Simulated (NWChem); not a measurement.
```tsv
	SMILES	formula	geometry optimised at
A	CC#C[SiH2]O	C3H6OSi	B3LYP/6-31G* (spherical d)
B	CCCN	C3H9N	PBE0/def2-SVP
C	CCCCCl	C4H9Cl	PBE0/def2-SVP
D	C[O][Be][SiH3]	CH6BeOSi	PBE0/def2-SVP
```

Problem. Rank by dipole moment, lowest first, as NWChem gives it at B3LYP/def2-TZVP. Flexible species stand in one conformer each, which need not be the lowest.

Solution. B (1.24 D), C (1.97 D), D (2.32 D), A (2.74 D)
